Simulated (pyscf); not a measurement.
7 gas-phase steps of one pattern: four-centre exchange on the singlet surface, Ge–S + H–H or Ge–Te + H–H or H–H + S–Si or H–H + S–Sn broken and Ge–H + H–S or Ge–H + H–Te or H–S + H–Si or H–S + H–Sn formed. Structures and frequencies: ωB97X-D3(BJ)/def2-SVP in PySCF. Electronic energies in kJ/mol, from the separated reactants; ΔE‡ and ΔE at ωB97M-D3(BJ)/def2-TZVP. Rows were drawn at random from the steps of this pattern with a verified saddle, stable references and no exit in the data more than 5 kcal/mol lower.

```json
[
 {"row": "1", "step": "HS–GeH₂–SH (SMILES [SH][GeH2][SH]) + H₂ (SMILES [H][H]) → HS–GeH₃ (SMILES [SH][GeH3]) + H₂S (SMILES S)", "ΔE": "+28.2", "ΔE‡": "237.0"},
 {"row": "2", "step": "HS–SnH₃ (SMILES [SH][SnH3]) + H₂ (SMILES [H][H]) → SnH₄ (SMILES [SnH4]) + H₂S (SMILES S)", "ΔE": "+32.4", "ΔE‡": "213.5"},
 {"row": "3", "step": "HS–SnH₂–GeH₃ (SMILES [SH][SnH2][GeH3]) + H₂ (SMILES [H][H]) -> H₃Ge–SnH₃ (SMILES [GeH3][SnH3]) + H₂S (SMILES S)", "ΔE": "+33.8", "ΔE‡": "212.8"},
 {"row": "4", "step": "H₃Ge–TeH (SMILES [GeH3][TeH]) + H₂ (SMILES [H][H]) → TeH₂ (SMILES [TeH2]) + GeH₄ (SMILES [GeH4])", "ΔE": "+35.4", "ΔE‡": "260.6"},
 {"row": "5", "step": "H₃C–SnH₂–SH (SMILES [CH3][SnH2][SH]) + H₂ (SMILES [H][H]) → H₃C–SnH₃ (SMILES [CH3][SnH3]) + H₂S (SMILES S)", "ΔE": "+38.1", "ΔE‡": "?"},
 {"row": "6", "step": "HS–SiH₂–SH (SMILES S[SiH2]S) + H₂ (SMILES [H][H]) → H₃Si–SH (SMILES [SiH3]S) + H₂S (SMILES S)", "ΔE": "+41.9", "ΔE‡": "227.9"},
 {"row": "7", "step": "H₂N–SiH(NH₂)–SH (SMILES N[SiH](N)S) + H₂ (SMILES [H][H]) → H₂N–SiH₂–NH₂ (SMILES N[SiH2]N) + H₂S (SMILES S)", "ΔE": "+52.9", "ΔE‡": "209.7"}
]
```

Fit ΔE‡ = a + b·ΔE to the other rows and predict row 5.

Over the 6 complete rows the means are +37.4 (ΔE) and 226.9 (ΔE‡); least squares gives b = -0.79 and a = 256.5 kJ/mol, with residuals of 16.7 kJ/mol (root mean square; largest 32.1, row 4). For row 5: 256.5 + -0.79 × (+38.1) = 226.4 kJ/mol. The computed barrier is 206.9 kJ/mol, 19.5 under the line. The scatter is large against the spread of the barriers, so the line says little here. Each barrier is that of the saddle found. Elements up to Kr have no core potential and no relativistic terms here. Elements past Kr carry the def2 core potentials, without spin-orbit coupling.
